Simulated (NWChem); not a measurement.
|  | SMILES | formula | geometry optimised at |
|---|---|---|---|
| A | C[SiH2]OC#N | C2H5NOSi | B3LYP/6-31G* (spherical d) |
| B | C1=NCO[SiH2]1 | C2H5NOSi | B3LYP/6-31G* (spherical d) |
| C | O=C([SiH3])[SiH3] | CH6OSi2 | B3LYP/6-31G* (spherical d) |
| D | O=C[SiH2][SiH3] | CH6OSi2 | B3LYP/6-31G* (spherical d) |

Problem. Rank by dipole moment, lowest first, as NWChem gives it at PBE/def2-SVP. Flexible species stand in one conformer each, which need not be the lowest.

Solution. B (0.67 D), C (1.54 D), D (1.84 D), A (4.75 D)
